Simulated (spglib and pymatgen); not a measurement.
La(CuO2)2: a form to analyse

```
La(CuO2)2
1.0
    4.10895    -4.87453     0.00000
    4.10895     4.87453     0.00000
   -4.05275     0.00000     4.19153
La Cu O
2 4 8
Cartesian
  3.09576   3.65980   1.04788
  1.06939  -3.65980   3.14365
  2.05448  -2.43727   0.00000
  0.02810   2.43727   2.09576
  4.10895   0.00000   0.00000
  2.08258   0.00000   2.09576
  2.59430  -1.71301   2.82748
  1.57086   1.71301   1.36405
 -0.45552  -1.71301   3.45981
  4.62067   1.71301   0.73172
  2.76665   0.75623   3.72736
  1.39850  -0.75623   0.46417
 -0.62787   0.75623   2.55993
  4.79303  -0.75623   1.63159
```

Task: Give the reciprocal lattice vectors (with 2π) and the volume of the Brillouin zone.

Result: rows in 1/Å:
```
 0.7646  -0.6445   0.7393
 0.7646   0.6445   0.7393
 0.0000   0.0000   1.4990
```

Zone volume 1.477 Å⁻³.

Task: How many irreducible k-points remain of a Γ-centred 9×9×10 mesh, with time reversal?

Result: 230 of 810.

The structure is the DFT-relaxed one (GGA, GGA+U or r2SCAN) of Materials Project entry mp-9416. Worked out with spglib and pymatgen to 0.01 Å.
